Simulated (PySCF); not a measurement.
C5H7N, SMILES C(/C=C\CC)#N. Atoms are numbered in the order given.

```xyz
13

C     -2.2798     0.6274     0.5402
C     -1.2667    -0.4227     0.0622
C     -0.3614     0.1044    -1.0062
C      0.9788     0.2110    -0.9349
C      1.7384    -0.1944     0.2082
N      2.3636    -0.5191     1.1321
H     -1.7683     1.4916     0.9916
H     -2.8978     0.9993    -0.2933
H     -2.9565     0.1994     1.2954
H     -0.6719    -0.7939     0.9112
H     -1.8150    -1.2912    -0.3469
H     -0.8426     0.4534    -1.9276
H      1.5511     0.6216    -1.7717
```
Charge 0, spin multiplicity 1.

Coordinates come from a B3LYP-D3(BJ)/def2-SVP optimisation. One conformer was computed; it need not be the lowest.

Method: SMD-PBE0/6-31G* run with PySCF.

Solvation free energies are E(SMD) − E(gas) at the gas-phase geometry, for 1 M in both phases. In vacuum the dipole moment is 4.19 D.

Estimate the solvation free energies in water, 2-propanol, 1-octanol. (The exact figures need the calculation; the answer reports its results.)


```tsv
solvent	ΔG(solv) (kcal/mol)	its non-electrostatic (CDS) part	dipole (D)
water	-2.4	4.7	5.66
2-propanol	-5.9	0.8	5.57
1-octanol	-5.0	1.2	5.45
```
